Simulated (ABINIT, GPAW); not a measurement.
A GPAW input for a self-consistent single point of CuI (P1, 2 atoms in the cell) (DFT LDA (Perdew-Wang 92), plane waves, GPAW PAW datasets LDA (gpaw-data 1.0.1)):

```python
from ase import Atoms
from ase.units import GPa
from gpaw import GPAW, PW, FermiDirac

atoms = Atoms(['Cu', 'I'],
              cell=[[0.000000, 3.025000, 3.025000],
                    [3.025000, 0.000000, 3.025000],
                    [3.025000, 3.025000, 0.000000]],
              positions=[[0.005521, 0.012206, 0.014338],
                         [1.506979, 1.500294, 1.498161]],
              pbc=True)

calc = GPAW(mode=PW(800),
            xc='LDA',
            kpts={'size': (6, 6, 6), 'gamma': True},
            occupations=FermiDirac(0.01),
            nbands=-4,
            convergence={'density': 1e-05, 'bands': -2},
            symmetry={'symmorphic': False, 'tolerance': 0.0005},
            maxiter=150)

atoms.calc = calc

energy = atoms.get_potential_energy()
print('Energy (eV):', round(energy, 6))
forces = atoms.get_forces()
print('Forces (eV/Ang):')
print(forces.round(5))
stress = atoms.get_stress()
print('Stress (GPa, Voigt):', (stress / GPa).round(4))
```

Problem. Give the ABINIT input for the same structure, mesh, smearing and functional.

Solution. This is the input that was run; spellings and numerical settings could be chosen otherwise.

```
# CuI, JTH v2.0 LDA PAW
pp_dirpath "./"
pseudos "Cu.LDA_PW-JTH.xml, I.LDA_PW-JTH.xml"
acell 8.0842408517 8.0842408517 8.0842408517
rprim
         0.0000000000    0.7071067812    0.7071067812
         0.7071067812    0.0000000000    0.7071067812
         0.7071067812    0.7071067812    0.0000000000
natom 2
ntypat 2
znucl 29 53
typat 1 2
xcart
         0.0104324693    0.0230657609    0.0270958380
         2.8477782942    2.8351450026    2.8311149255
ecut 816 eV
pawecutdg 1633 eV
pawxcdev 0
ixc 7
occopt 3
tsmear 0.01 eV
nband 18
kptopt 1
ngkpt 6 6 6
nshiftk 1
shiftk 0 0 0
nstep 80
toldfe 1.0e-09
prtwf 0
prtden 0
enunit 2
```

Basis, cutoffs, solver keys and any potentials are the target program's own. This input uses DFT, LDA (PW92), plane waves, PAW (JTH v2.0 LDA PAW). LDA parametrisations can differ slightly between programs.

The starting cell has typed, rounded lattice constants, without a prior relaxation at this level. Its atoms were displaced at random from the sites of space group no. 216.
